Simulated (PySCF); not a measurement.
Gas-phase reaction: CHF₂ + CH₃ ⇌ 2 CH₂F

Method: PySCF energies plus ideal-gas RRHO corrections (1 bar). † marks an energy on the PBE0/def2-TZVP geometry and frequencies; other levels use their own. MP2 and CCSD(T) freeze the core. 6-31G* has spherical d functions here. Open shells (unrestricted): CHF₂ (multiplicity 2), CH₃ (multiplicity 2), CH₂F (multiplicity 2). B3LYP is the form with VWN-RPA correlation. CHF₂, CH₂F: computed as isolated molecules; such fragments, hydroxides, amides, oligomers or adducts are transient or little studied in the gas. MP2 isn't extrapolated to the basis-set limit; its ΔH°(298 K) is 47.5 kJ in def2-SVP and 41.5 kJ in def2-TZVPP. CCSD(T) isn't extrapolated to the basis-set limit; its ΔH°(298 K) is 43.5 kJ in def2-SVP and 38.1 kJ in def2-TZVPP. The harmonic model lacks anharmonicity and excited electronic states, which grow with temperature; levels with a mode under 35 cm⁻¹ are left out.

ΔH° and ΔS° at 298 K: B3LYP/6-31G* 42 kJ, 19 J/K; CCSD(T)/def2-TZVPP† 38 kJ, 22 J/K; MP2/def2-TZVPP† 42 kJ, 22 J/K; PBE0/def2-SVP† 41 kJ, 22 J/K; LDA/def2-TZVP† 37 kJ, 22 J/K.

Task: With the heat capacities included, give log10 K (1 bar) at 500, 1000, 1200, 1800, 2500 K from B3LYP/6-31G*, CCSD(T)/def2-TZVPP†, MP2/def2-TZVPP†, PBE0/def2-SVP†, LDA/def2-TZVP†.

Result: 
```csv
T (K),B3LYP/6-31G*,CCSD(T)/def2-TZVPP†,MP2/def2-TZVPP†,PBE0/def2-SVP†,LDA/def2-TZVP†
500,-3.4,-2.9,-3.2,-3.1,-2.7
1000,-1.3,-0.9,-1.1,-1.0,-0.8
1200,-0.9,-0.5,-0.7,-0.7,-0.5
1800,-0.3,0.0,-0.1,-0.1,0.0
2500,0.0,0.3,0.2,0.3,0.3
```
